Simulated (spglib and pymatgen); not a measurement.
# Sm₂CdRh₂ in P4/mbm

Space group P4/mbm (No. 127); a = b = 7.5315 Å, c = 3.8491 Å, α = β = γ = 90.00°

```tsv
atom	site	symmetry	x	y	z
Sm	4h	m.2m	0.1675	0.3325	0.5000
Cd	2a	4/m..	0.0000	0.0000	0.0000
Rh	4g	m.2m	0.3652	0.1348	0.0000
```

The cell is strained by +3 % along [100]; perpendicular directions and fractional coordinates are kept.

**Question.** Give the symmetry of the changed crystal and its independent sites.

**Answer.** Orthorhombic, point group mmm (order 8, from 16), Pearson symbol oP10. Sites in one of the equivalent settings:

Space group Pbam (No. 55); a = 7.531 Å, b = 7.757 Å, c = 3.849 Å, α = β = γ = 90.00°

| atom | site | symmetry | x | y | z |
|---|---|---|---|---|---|
| Sm | 4h | ..m | 0.3325 | 0.1675 | 0.5000 |
| Cd | 2a | ..2/m | 0.0000 | 0.0000 | 0.0000 |
| Rh | 4g | ..m | 0.1348 | 0.3652 | 0.0000 |

The structure is the DFT-relaxed one (GGA, GGA+U or r2SCAN) of Materials Project entry mp-1206219. Worked out with spglib and pymatgen to 0.01 Å.
